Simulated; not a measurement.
# GdTlS2: paramagnetic NMR shifts

Aim: the shifts that the unpaired electrons of Gd give to the NMR lines of 205Tl and 33S in GdTlS2 at 298 K.

Main program and level: unnamed code; DFT, PBEsol+U, plane-wave PAW, default files (PAW set soft_2), collinear spin, scalar-relativistic.

**1. Set-up**

It takes space group R-3m (No. 166, trigonal). The conventional cell has a = 4.067 Å, b = 4.067 Å, c = 22.461 Å, α = 90.00°, β = 90.00°, γ = 120.00°. Nearest to Tl lie 6 S at 3.25 Å. Gd has 6 S at 2.78 Å nearest. Nearest to S lie 3 Gd at 2.78 Å and 3 Tl at 3.25 Å. Farther neighbours and most contacts between anions are not listed.

The cell is a computed entry of the Materials Project; it need not be the form that is stable at ambient conditions. The run's cell holds 8 atoms, a multiple of the primitive cell, so that one ion can be reversed against another. The atoms were relaxed beforehand at this level of theory at fixed cell, with all moments parallel.

**2. The ferromagnetic state**

The hyperfine field is read from the state with all Gd moments parallel, which stands for the saturated paramagnet. A Hubbard U holds the open shell closer to the ion than the plain functional does, which changes how much spin reaches the ligands.

Contents of input.yaml:

```yaml
crystal:
  lattice:
    - [-4.06730448, 7.044778, 0.0]
    - [-4.06730448, 0.0, 0.0]
    - [-2.03365224, 1.17412967, 7.4869391]
  atoms:
    - { symbol: Tl, position: [0.25, 0.5, 0.5] }
    - { symbol: Tl, position: [0.75, 0.5, 0.5] }
    - { symbol: Gd, position: [0.0, 0.0, 0.0], spin: 7.0 }
    - { symbol: Gd, position: [0.5, 0.0, 0.0], spin: 7.0 }
    - { symbol: S, position: [0.1334561632, 0.2668882291, 0.1993112155] }
    - { symbol: S, position: [0.6334561632, 0.2668882291, 0.1993112155] }
    - { symbol: S, position: [0.3665438368, 0.7331117709, 0.8006887845] }
    - { symbol: S, position: [0.8665438368, 0.7331117709, 0.8006887845] }
magnetization:
  spin_polarized: true
kpoints:
  mp_grid: { grid: [7, 7, 7] }
scf:
  lower_state_search: "off"
  occupations: { method: fermi_dirac, width: 0.02 }
hamiltonian:
  xc: pbesol
  hubbard: [{ species: Gd, l: f, u_eff: 4 }]
output:
  efg:
    contact_densities: true
    quadrupole_moments_barn: { Gd: 1.27, S: -0.0694 }
  forces: false
  write_density: true
  write_potential: true
  elf: true
  volumetric_format: npy
```

Started as:

```
$ dft run input.yaml --threads 4 --pin off --max-ram 8192MiB --backend cpu --events-out ev --progress --plain --runs-dir out
```

Numbers of over 12 decimals in the logs are rounded to 6 here.

The log of the run:

```text
[a pick of lines, long numbers rounded; other set-up, energy and force rows are left out]
Functional definition: PBEsol
Crystal: 8 atoms, lattice volume = 214.525 Å³
Basis set: ecut = 420 eV, 4181 PW (Γ)
Symmetry: 8 space group operations
Magnetic group: BNS 12.58 (UNI 65), of the structure as read, at distance tolerance 6.0e-5 Å
k-points: 100 of 343
Functional: x = pbesol(κ = 0.804, μ = 0.123457), c = pbesol(β = 0.046)
SCF iter   1: F=—  HF=-44593.347956 eV  |F-HF|=—  |Δ(HF+E_count)|=         —  Δρ=1.49e-1 (↑1.42e-1 ↓1.49e-1)  dr2=7.30e0  dr2_m=4.11e1  M=13.998 μB ∫|m|=14.738 μB  β_m=1.00  ethr=3.10e-3  ⟨swp⟩=6.2  Hψ=40976  notcnv=0
preconditioner: auto → Resta (q_TF=auto, 2.343 Å⁻¹)  ε∞=6.2  [insulator: Δε(μ)=0.190 eV  Ē_g=9.676 eV  σ=0.020 eV  W_gap=0.86  n_scr=46 (ndim 8)  ℏωp=22.1 eV  f_vac=0.000  D(μ)=0.08/eV (n_scr^D=0)  ε∞_Penn≈6.2]
SCF iter   2: F=—  HF=-44586.220608 eV  |F-HF|=—  |Δ(HF+E_count)|=    7.13e0  Δρ=2.07e-2 (↑1.32e-2 ↓2.07e-2)  dr2=2.81e0  dr2_m=3.32e-1  M=14.000 μB ∫|m|=14.427 μB  β_m=1.00  ethr=3.10e-3  ⟨swp⟩=2.6  Hψ=25491  notcnv=0  defer=889
SCF iter   3: F=—  HF=-44591.456384 eV  |F-HF|=—  |Δ(HF+E_count)|=    5.24e0  Δρ=4.36e-3 (↑4.25e-3 ↓4.36e-3)  dr2=2.63e-1  dr2_m=4.47e-3  M=14.000 μB ∫|m|=14.320 μB  β_m=1.00  ethr=3.10e-3  ⟨swp⟩=3.2  Hψ=23889  notcnv=0  defer=951
SCF iter   4: F=—  HF=-44595.041523 eV  |F-HF|=—  |Δ(HF+E_count)|=    3.59e0  Δρ=2.27e-3 (↑2.27e-3 ↓2.20e-3)  dr2=6.38e-2  dr2_m=5.46e-4  M=14.000 μB ∫|m|=14.304 μB  β_m=1.00  ethr=3.05e-4  ⟨swp⟩=3.3  Hψ=26311  notcnv=0  defer=1167
SCF iter   5: F=—  HF=-44596.771401 eV  |F-HF|=—  |Δ(HF+E_count)|=    1.73e0  Δρ=1.79e-3 (↑1.79e-3 ↓8.03e-4)  dr2=9.23e-3  dr2_m=1.54e-3  M=14.000 μB ∫|m|=14.314 μB  β_m=0.30  ethr=7.42e-5  ⟨swp⟩=3.7  Hψ=26149  notcnv=0  defer=1154
SCF iter   6: F=—  HF=-44597.591766 eV  |F-HF|=—  |Δ(HF+E_count)|=   8.20e-1  Δρ=1.15e-3 (↑1.15e-3 ↓9.93e-4)  dr2=3.42e-3  dr2_m=1.56e-3  M=14.000 μB ∫|m|=14.308 μB  β_m=0.65  ethr=1.07e-5  ⟨swp⟩=2.5  Hψ=22209  notcnv=0  defer=1154
SCF iter   7: F=—  HF=-44598.412760 eV  |F-HF|=—  |Δ(HF+E_count)|=   8.21e-1  Δρ=1.79e-3 (↑1.79e-3 ↓3.94e-4)  dr2=9.02e-3  dr2_m=1.33e-3  M=14.000 μB ∫|m|=14.308 μB  β_m=0.56  ethr=3.97e-6  ⟨swp⟩=4.3  Hψ=32839  notcnv=0  defer=1143
SCF iter   8: F=—  HF=-44598.406762 eV  |F-HF|=—  |Δ(HF+E_count)|=   6.00e-3  Δρ=4.39e-4 (↑4.39e-4 ↓3.45e-4)  dr2=2.60e-4  dr2_m=2.65e-4  M=14.000 μB ∫|m|=14.308 μB  β_m=0.75  ethr=3.97e-6  ⟨swp⟩=3.5  Hψ=24918  notcnv=0  defer=1111
SCF iter   9: F=—  HF=-44598.407076 eV  |F-HF|=—  |Δ(HF+E_count)|=   3.14e-4  Δρ=1.53e-4 (↑1.53e-4 ↓1.17e-4)  dr2=7.30e-5  dr2_m=2.52e-5  M=14.000 μB ∫|m|=14.309 μB  β_m=0.87  ethr=3.02e-7  ⟨swp⟩=2.0  Hψ=21386  notcnv=0  defer=1108
SCF iter  10: F=—  HF=-44598.407379 eV  |F-HF|=—  |Δ(HF+E_count)|=   3.03e-4  Δρ=2.44e-5 (↑2.27e-5 ↓2.44e-5)  dr2=9.98e-6  dr2_m=5.45e-8  M=14.000 μB ∫|m|=14.310 μB  β_m=0.94  ethr=8.49e-8  ⟨swp⟩=2.0  Hψ=16186  notcnv=0  defer=1106
SCF iter  11: F=—  HF=-44598.407387 eV  |F-HF|=—  |Δ(HF+E_count)|=   8.21e-6  Δρ=7.48e-6 (↑7.14e-6 ↓7.48e-6)  dr2=8.12e-7  dr2_m=1.02e-9  M=14.000 μB ∫|m|=14.311 μB  β_m=0.90  ethr=1.16e-8  ⟨swp⟩=2.1  Hψ=15643  notcnv=0  defer=1106
SCF iter  12: F=-44598.407387 eV  HF=-44598.407387 eV  |F-HF|=8.35e-9  |Δ(HF+E_count)|=   2.16e-7  Δρ=1.73e-6 (↑1.70e-6 ↓1.73e-6)  dr2=2.44e-8  dr2_m=1.71e-9  M=14.000 μB ∫|m|=14.311 μB  ethr=1.16e-10  ⟨swp⟩=9.9  Hψ=46216  notcnv=0
SCF 1 converged in 12 iterations: F = -44598.407387 eV  dr2 = 2.44e-8
SCF converged after 12 iterations
Magnetization: 14.0000 μB (50.0000 up, 36.0000 down)
Absolute magnetization: 14.3103 μB (∫|ρ↑−ρ↓|, with the PAW one-centre terms)
Per-site moments (μB) at R_I (Å): [(-0.00440192, 1.341879), (-0.00440192, 1.341879), (6.966332, 1.147670), (6.966332, 1.147670), (-0.030611, 1.147670), (-0.030611, 1.147670), (-0.030611, 1.147670), (-0.030611, 1.147670)]
Free energy (F): -44598.407387 eV
Fermi energy:    8.717221 eV
--- PAW observables at the nuclei: V_zz in 10²¹ V/m², potentials from the cell's mean, atoms counted from 1 ---
  atom   1  Tl V_zz =    -7.176014   η = 0.0007   by run symmetry: allowed
            electrostatic potential = -17131.254536 V   contact ρ = 15264853.069006 e/Å³   contact ρ_s (e/Å³): all electrons -1.615392, valence -1.613985
  atom   2  Tl V_zz =    -7.176014   η = 0.0007   by run symmetry: allowed
            electrostatic potential = -17131.254536 V   contact ρ = 15264853.069006 e/Å³   contact ρ_s (e/Å³): all electrons -1.615392, valence -1.613985
  atom   3  Gd V_zz =    +4.394971   η = 0.0007   by run symmetry: allowed   C_q = +134.9628 MHz
            electrostatic potential = -11772.727231 V   contact ρ = 3977468.433016 e/Å³   contact ρ_s (e/Å³): all electrons +5.909491, valence +77.231291
  atom   4  Gd V_zz =    +4.394971   η = 0.0007   by run symmetry: allowed   C_q = +134.9628 MHz
            electrostatic potential = -11772.727231 V   contact ρ = 3977468.433016 e/Å³   contact ρ_s (e/Å³): all electrons +5.909491, valence +77.231291
  atom   5  S  V_zz =    +1.220287   η = 0.0053   by run symmetry: allowed   C_q = -2.0477 MHz
            electrostatic potential = -1635.987610 V   contact ρ = 19699.959947 e/Å³   contact ρ_s (e/Å³): all electrons -0.196455, valence -0.206063
  atom   6  S  V_zz =    +1.220287   η = 0.0053   by run symmetry: allowed   C_q = -2.0477 MHz
            electrostatic potential = -1635.987610 V   contact ρ = 19699.959947 e/Å³   contact ρ_s (e/Å³): all electrons -0.196455, valence -0.206063
  atom   7  S  V_zz =    +1.220287   η = 0.0053   by run symmetry: allowed   C_q = -2.0477 MHz
            electrostatic potential = -1635.987610 V   contact ρ = 19699.959947 e/Å³   contact ρ_s (e/Å³): all electrons -0.196455, valence -0.206063
  atom   8  S  V_zz =    +1.220287   η = 0.0053   by run symmetry: allowed   C_q = -2.0477 MHz
            electrostatic potential = -1635.987610 V   contact ρ = 19699.959947 e/Å³   contact ρ_s (e/Å³): all electrons -0.196455, valence -0.206063
--- Band table (eV; the first three rows and the last of 200) ---
  k-point 0 ↑: bands = ["-36.9168", "-36.9077", "-14.4423", "-14.3731", "-14.3133", "-14.2532", "-14.2045", "-14.2045", "-4.4317", "-3.8099", "-3.6632", "-3.5484", "-2.8029", "-2.7780", "-2.7780", "-2.7208", "-2.6775", "-2.6552", "-2.6552", "-2.6507", "-2.6489", "-2.4789", "1.3894", "1.3926", "1.3926", "1.4111", "1.4208", "1.4246", "1.4284", "1.4296", "1.4389", "1.4389", "1.4492", "1.4498", "1.4699", "1.4812", "1.5734", "2.8480", "3.7937", "4.8745", "5.3322", "5.3323", "5.4037", "5.5650", "5.7910", "6.2288", "6.4986", "7.0606", "7.0606", "7.2799", "9.4777", "9.9329", "10.2919", "10.2920", "10.7128", "11.4204", "11.4462", "11.7188", "12.2484", "12.3164"]
  k-point 1 ↑: bands = ["-36.9168", "-36.9077", "-14.4423", "-14.3731", "-14.3133", "-14.2532", "-14.2045", "-14.2045", "-4.4124", "-3.8534", "-3.6083", "-3.5781", "-2.8034", "-2.7780", "-2.7780", "-2.7205", "-2.6776", "-2.6552", "-2.6552", "-2.6511", "-2.6489", "-2.4904", "1.3658", "1.3907", "1.3927", "1.3927", "1.4128", "1.4207", "1.4245", "1.4284", "1.4389", "1.4389", "1.4493", "1.4497", "1.4701", "1.4812", "1.7089", "2.7414", "3.9850", "4.8932", "5.2416", "5.3257", "5.3258", "5.4279", "5.5754", "6.4609", "6.8125", "7.0746", "7.0746", "7.0812", "9.4712", "9.8577", "10.2870", "10.2870", "10.6299", "11.4616", "11.5377", "11.7882", "12.2511", "12.3306"]
  k-point 2 ↑: bands = ["-36.9168", "-36.9077", "-14.4423", "-14.3732", "-14.3133", "-14.2532", "-14.2045", "-14.2045", "-4.3637", "-3.9116", "-3.6495", "-3.5234", "-2.8047", "-2.7779", "-2.7779", "-2.7198", "-2.6778", "-2.6551", "-2.6551", "-2.6522", "-2.6489", "-2.5174", "1.3113", "1.3929", "1.3929", "1.3935", "1.4126", "1.4206", "1.4243", "1.4283", "1.4389", "1.4390", "1.4495", "1.4497", "1.4708", "1.4812", "1.9513", "2.5719", "4.3655", "4.6238", "4.9763", "5.3114", "5.3115", "5.4892", "5.6028", "6.3698", "6.5936", "7.1060", "7.1060", "7.5232", "9.4536", "9.7010", "10.2751", "10.2751", "10.4408", "11.4189", "11.7767", "11.9474", "12.2796", "12.3929"]
  k-point 99 ↓: bands = ["-33.8444", "-33.8415", "-12.2357", "-12.2226", "-12.1442", "-12.1242", "-12.0970", "-12.0621", "-3.7455", "-3.7298", "-3.7030", "-3.5948", "-2.7652", "-2.7397", "-2.7112", "-2.7009", "-2.6682", "-2.6541", "-2.6215", "-2.6011", "-2.5686", "-2.5649", "2.4855", "2.7972", "4.5101", "4.7916", "4.8994", "5.2593", "5.2615", "5.5213", "5.7221", "5.8484", "5.9506", "6.2488", "6.3429", "6.5514", "10.0360", "10.0637", "10.1899", "10.3974", "10.4791", "10.4813", "10.5693", "10.6058", "10.6239", "10.6257", "10.6397", "10.6572", "10.6822", "10.6857", "10.7574", "10.8093", "11.0146", "11.2842", "11.4579", "11.5291", "11.6885", "11.8546", "12.2447", "12.4453"]
Occupation matrices written to <dir>
```

Elapsed: 67 s, on 4 threads of Intel Xeon Platinum 8259CL at 2.50GHz (Skylake/Cascade Lake), shared host; peak memory 2.5 GiB.

The cell holds 14.00 μB on 2 Gd, so S = 3.50. The contact field is B = (2μ₀/3) μB ρ_s, 7.769 T for 1 e/Å³, and A_iso = γB/(2πS) sums over all ions. The valence part leaves out the polarisation of the shells that the files keep in the core (H has none; for Li and Na most or all inner electrons count as valence):

```csv
site,atom,atoms in cell,links to Gd,field (T),valence part (T),A_iso (MHz)
Tl,1,2,12 Gd through links of 94° (12) and 169° (6),-12.6,-12.5,-89.6
S,5,4,bonded to 3 Gd at 2.78 Å,-1.53,-1.60,-1.43
```

Spin density in the ac plane at fractional y = 0.000, with atoms of Gd within 0.2 Å of it.

Ten even steps from '0' (0 e/Å³) to '9' (13 e/Å³), each cell a mean:
```
74000000002661000000004
11000000000110000000000
00000000000000000000000
00000000000000000000000
00000000000000000000000
00000000000000000000000
00000000000000000000000
00000000000000000000000
00000000000000000000000
00000000000000000000000
00000000000000000000000
00000000000000000000000
00000000000000000000000
00000000000000000000000
00000000000000000000000
00000000000000000000000
00000000000000000000000
00000000000000000000000
00000000000000000000000
00000000000000000000000
31000000002420000000013
94000000004971000000017
```
Columns run along a (8.1 Å), rows up along c (7.8 Å). Atoms in or near the plane, at fractional coordinates: Gd at (0.00, 0.00), Gd at (0.50, 0.00).

**3. Reversing single moments**

Above the ordering point the moments are not free: their couplings set the Weiss constant, which scales every shift. Reversing one ion measures these couplings, and shows at once how much of each shift that ion sends.

Changes to input.yaml since step 2:

```diff
@@ -8,3 +8,3 @@
     - { symbol: Tl, position: [0.75, 0.5, 0.5] }
-    - { symbol: Gd, position: [0.0, 0.0, 0.0], spin: 7.0 }
+    - { symbol: Gd, position: [0.0, 0.0, 0.0], spin: -7.0 }
     - { symbol: Gd, position: [0.5, 0.0, 0.0], spin: 7.0 }
@@ -29,5 +29 @@
   forces: false
-  write_density: true
-  write_potential: true
-  elf: true
-  volumetric_format: npy
```

The log of the run:

```text
[a pick of lines, long numbers rounded; other set-up, energy and force rows are left out]
[...]
atom   1  Tl V_zz =    -7.167824   η = 0.0009   by run symmetry: allowed
[...]
atom   2  Tl V_zz =    -7.167824   η = 0.0009   by run symmetry: allowed
[...]
atom   3  Gd V_zz =    +4.420846   η = 0.0075   by run symmetry: allowed   C_q = +135.7574 MHz
[...]
atom   4  Gd V_zz =    +4.420846   η = 0.0075   by run symmetry: allowed   C_q = +135.7574 MHz
[...]
atom   5  S  V_zz =    +1.225149   η = 0.0100   by run symmetry: allowed   C_q = -2.0559 MHz
[...]
atom   6  S  V_zz =    +1.225149   η = 0.0100   by run symmetry: allowed   C_q = -2.0559 MHz
[...]
atom   7  S  V_zz =    +1.225149   η = 0.0100   by run symmetry: allowed   C_q = -2.0559 MHz
[...]
atom   8  S  V_zz =    +1.225149   η = 0.0100   by run symmetry: allowed   C_q = -2.0559 MHz
[...]
Occupation matrices written to <dir>
```

Elapsed: 40 s, on 4 threads; peak memory 2.4 GiB; 2.5 min of CPU time.

The parallel state has -44598.4074 eV at zero smearing. Each flip reverses one ion with all its periodic images. It gives an energy and, by half the change of the contact field, the share of that set of ions in each shift at 298 K (ppm; atoms of one site can get unlike shares):

```csv
atom reversed,energy (eV),change (meV),Tl,S
Gd3,-44598.4108,-3.5,-42400,-6770 / -3560
```

In mean-field theory Θ = ΔE (S + 1) / (6 S k_B): Θ = -9 K. Couplings between an ion and its own images are missing, and in this cell images lie no farther than 1.2 times the shortest distance between magnetic ions, so couplings that may matter are lost and this Θ is not relied on. Θ = 0 is used for the shifts.

(Part 1 of 2 ends here.)

[Logs are printed without paths, hosts, clocks, repeated set-up lines and the standing remarks that a program may print on its own settings, such as how far it seeks lower states.]

[Hosts, paths, dates, database ids (printed as entryN), source tags and the programs' standing remarks are cut or masked in the printed files.]
